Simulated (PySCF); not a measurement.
Gas-phase reaction: GaOH + 4 Cl → GaCl₃ + O + HCl

Computed with PySCF (xtb for GFN2) and rigid-rotor harmonic-oscillator thermochemistry at 1 bar. † marks an energy on the PBE0/def2-TZVP geometry and frequencies; other levels use their own. MP2 and CCSD(T) freeze the core. 6-31G* has spherical d functions here. Open shells (unrestricted): Cl (multiplicity 2, electronic degeneracy 6), O (multiplicity 3, electronic degeneracy 9); the rest are closed-shell singlets. GFN2 has no spin-polarisation term. Spin-orbit splitting is ignored; it lowers the true energy and changes the entropy of Cl, O. B3LYP is the form with VWN-RPA correlation. Ga: all electrons, no relativistic terms. GaOH: computed as isolated molecules; such fragments, hydroxides, amides, oligomers or adducts are transient or little studied in the gas. MP2 isn't extrapolated to the basis-set limit; its ΔH°(298 K) is -627.4 kJ in def2-SVP and -661.1 kJ in def2-TZVPP. CCSD(T) isn't extrapolated to the basis-set limit; its ΔH°(298 K) is -602.7 kJ in def2-SVP and -626.7 kJ in def2-TZVPP. The harmonic model lacks anharmonicity and excited electronic states, which grow with temperature; levels with a mode under 35 cm⁻¹ are left out. Warning, point group unlike the PBE0 one: GaOH (GFN2-xTB).

```csv
level,"ΔE electronic, kJ","ΔH°(298 K), kJ","ΔS°(298 K), J/K","ΔG°(2000 K), kJ"
B3LYP/6-31G*,-547,-552,-244,-64
CCSD(T)/def2-SVP†,-598,-603,-246,-111
CCSD(T)/def2-TZVPP†,-621,-627,-246,-135
GFN2-xTB,-216,-226,-224,225
MP2/def2-TZVPP†,-656,-661,-246,-169
LDA/def2-TZVP†,-696,-701,-246,-209
ωB97M-V/def2-TZVP†,-636,-642,-246,-149
```
ΔH° is lowest at LDA/def2-TZVP† and highest at GFN2-xTB. No reference value is set beside these.
